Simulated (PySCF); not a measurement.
C₄H₆ClF, SMILES C(Cl)(=C)[C@H](C)F.

The structure is a stationary point at ωB97X-D3(BJ)/def2-SVP. The structure was generated by enumeration; whether it is a known compound was not checked. The values are those of a single conformer.

Two levels are set side by side: TDDFT-PBE/def2-SVPD (PySCF) and TDDFT-B3LYP/def2-SVPD (PySCF). Vertical, same geometry. The lowest singlet is HOMO→LUMO+1 99 % with PBE and HOMO→LUMO+1 98 % with the other functional; states are paired by order. Differences are taken from unrounded values.

```csv
quantity,TDDFT-B3LYP
lowest singlet excitation (eV),6.38
lowest triplet excitation (TDA) (eV),4.22
first bright state (f over 0.05) (eV),6.61
its oscillator strength,0.25
```

Problem. What does TDDFT-PBE give, and how far is it from TDDFT-B3LYP? (Estimate from the structure and the level; the computed values follow.)

Solution. 
```json
[
 {"quantity": "lowest singlet excitation (eV)", "TDDFT-PBE": "6.11", "TDDFT-PBE minus TDDFT-B3LYP": "-0.28"},
 {"quantity": "lowest triplet excitation (TDA) (eV)", "TDDFT-PBE": "4.23", "TDDFT-PBE minus TDDFT-B3LYP": "0.01"},
 {"quantity": "first bright state (f over 0.05) (eV)", "TDDFT-PBE": "6.29", "TDDFT-PBE minus TDDFT-B3LYP": "-0.32"},
 {"quantity": "its oscillator strength", "TDDFT-PBE": "0.16", "TDDFT-PBE minus TDDFT-B3LYP": "-0.09"}
]
```

Functionals without exact exchange tend to place singlet excitations lower, as here. Differences between two approximate levels are no errors against the true value.

Rough cost on one machine, each run with all the roots and properties that it gave: TDDFT-B3LYP against TDDFT-PBE about 4 times.
